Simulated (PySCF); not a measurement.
A structure optimised at B3LYP-D3(BJ)/def2-SVP, used in a PySCF frequency run:

```xyz
5

Sn    -0.6915     0.2689     0.0000
F     -1.4254    -0.6728     1.5172
F     -1.4254    -0.6728    -1.5172
Br     1.7558    -0.0921     0.0000
H     -1.2215     1.8877     0.0000
```
Charge 0, spin multiplicity 1.

Problem. Write its SMILES, formula and point group.

Solution. [F][SnH]([F])[Br], BrF2HSn, Cs

Problem. What are its rotational constants (standard atomic weights)?

Solution. 4.3010, 1.2272, 1.0771 GHz
